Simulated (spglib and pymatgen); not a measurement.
Simulated powder pattern, Cu Kα, λ = 1.54184 Å (kinematic, ideal powder, no thermal factors, no anomalous dispersion; the 14 strongest lines at most, above 1 %, up to 2θ = 90°):

| 2θ (°) | I/Imax (%) |
|---|---|
| 8.80 | 47 |
| 23.40 | 5.6 |
| 28.07 | 7.6 |
| 32.09 | 7.4 |
| 35.72 | 100 |
| 35.75 | 18 |
| 41.15 | 6.2 |
| 42.18 | 6.4 |
| 44.11 | 31 |
| 58.02 | 18 |
| 64.15 | 10 |
| 64.22 | 8.4 |
| 75.64 | 23 |
| 75.66 | 8.2 |

**Question.** Pick the candidate that matches the pattern.
A. CeAsPd, P6₃/mmc (No. 194), a = b = 4.3807 Å, c = 7.8852 Å, α = β = 90.00°, γ = 120.00°
B. Ce(GeAu)2, I4/mmm (No. 139), a = b = 4.4477 Å, c = 10.3956 Å, α = β = γ = 90.00°
C. CeAl3Au, I4mm (No. 107), a = b = 4.3177 Å, c = 10.9084 Å, α = β = γ = 90.00°
D. CeAs2Au, P4/nmm, origin choice 1 (No. 129), a = b = 4.1064 Å, c = 10.0454 Å, α = β = γ = 90.00°

**Answer.** D, CeAs2Au, P4/nmm, origin choice 1 (No. 129), a = b = 4.1064 Å, c = 10.0454 Å, α = β = γ = 90.00°

Other candidates: CeAsPd, DFT-relaxed, Materials Project mp-8948; Ce(GeAu)2, DFT-relaxed, Materials Project mp-1068908; CeAl3Au, DFT-relaxed, Materials Project mp-1070063.

Structure: Materials Project mp-1226657, relaxed with DFT. Worked out with spglib and pymatgen to 0.01 Å.
